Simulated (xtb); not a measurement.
C₂HO₂ (SMILES O=[C]C=O), doublet, geometry from GFN2-xTB; GFN2-xTB with ALPB(dmso) in xtb.

The xtb input:
```
$ xtb mol.xyz --gfn 2 --uhf 1 --alpb dmso --json

# file mol.xyz
5

C      0.30015245     0.57654307    -0.00320973
C     -0.04616333    -0.74099440     0.01074143
O      0.81661887     1.61515168    -0.00946412
O     -1.12307586    -1.33031135    -0.00098104
H      0.92772123    -1.29201474     0.03837103
```

Problem. What does xtb print? Leave out banner, timings and long lists.

Solution. 
```
   ID    Z sym.   atoms
    1    6 C      1, 2
    2    8 O      3, 4
    3    1 H      5

           -------------------------------------------------
          |                Calculation Setup                |
           -------------------------------------------------

           -------------------------------------------------
          |                 G F N 2 - x T B                 |
           -------------------------------------------------

      * Solvation model:               ALPB
        Solvent                        dmso
        Parameter file                 internal GFN2-xTB/ALPB
        Dielectric constant                4.6680E+01
        Reference state                gsolv [1 M gas/solution]
        Free energy shift                  7.1947E-03 Eh       4.5147E+00 kcal/mol
        Temperature                        2.9815E+02 K
        Density                            1.1000E+00 kg/L
        Solvent mass                       7.8130E+01 g/mol
        Interaction kernel             P16
        Born radius scaling (c1)           1.7927E+00
        Born radii integrator          GBOBC
        Born offset                        0.0000E+00 a0       0.0000E+00 AA
        H-bond correction              true
        Ion screening                  false
        Surface tension                    1.0000E-05 Eh       1.5569E+01 dyn/cm
        Grid points                               230 per atom

          ...................................................
          :                      SETUP                      :
          :.................................................:
          :  # basis functions                  17          :
          :  # atomic orbitals                  17          :
          :  # shells                            9          :
          :  # electrons                        21          :
          :  max. iterations                   250          :
          :  Hamiltonian                  GFN2-xTB          :
          :  restarted?                      false          :
          :  GBSA solvation                   true          :
          :  PC potential                    false          :
          :  electronic temp.          300.0000000     K    :
          :  accuracy                    1.0000000          :
          :  -> integral cutoff          0.2500000E+02      :
          :  -> integral neglect         0.1000000E-07      :
          :  -> SCF convergence          0.1000000E-05 Eh   :
[...]
         :: total energy             -12.825656193690 Eh    ::
[...]
        17                          0.9846725              26.7943
      -------------------------------------------------------------
                  HL-Gap            0.0622606 Eh            1.6942 eV
             Fermi-level           -0.3687098 Eh          -10.0331 eV

     #   Z          covCN         q      C6AA      α(0)
     1   6 C        1.837     0.233    25.726     8.194
     2   6 C        2.756     0.150    24.718     8.142
     3   8 O        0.856    -0.135    17.036     5.534
     4   8 O        0.856    -0.376    21.199     6.173
     5   1 H        0.920     0.127     1.559     1.953

 Mol. C6AA /au·bohr⁶  :        397.720079
 Mol. C8AA /au·bohr⁸  :       9447.213361
 Mol. α(0) /au        :         29.995189

Wiberg/Mayer (AO) data.
largest (>0.10) Wiberg bond orders for each atom

 ---------------------------------------------------------------------------
     #   Z sym  total        # sym  WBO       # sym  WBO       # sym  WBO
 ---------------------------------------------------------------------------
     1   6 C    3.771 --     3 O    2.163     2 C    1.360     4 O    0.177
     2   6 C    3.946 --     4 O    1.639     1 C    1.360     5 H    0.819
                             3 O    0.127
     3   8 O    2.443 --     1 C    2.163     2 C    0.127
     4   8 O    1.949 --     2 C    1.639     1 C    0.177
     5   1 H    0.984 --     2 C    0.819
 ---------------------------------------------------------------------------

Topologies differ in total number of bonds
Writing topology from bond orders to xtbtopo.mol

molecular dipole:
                 x           y           z       tot (Debye)
 q only:        0.931       0.266       0.014
   full:        1.104       0.300       0.017       2.909
molecular quadrupole (traceless):
                xx          xy          yy          xz          yz          zz
 q only:       -0.396      -4.528      -1.527       0.026      -0.034       1.924
  q+dip:       -0.686      -6.015      -1.524       0.038      -0.059       2.211
   full:       -0.409      -6.648      -2.806       0.034      -0.035       3.215

           -------------------------------------------------
          | TOTAL ENERGY              -12.825656193690 Eh   |
          | GRADIENT NORM               0.012788053103 Eh/α |
          | HOMO-LUMO GAP               1.694196726945 eV   |
           -------------------------------------------------

normal termination of xtb
```
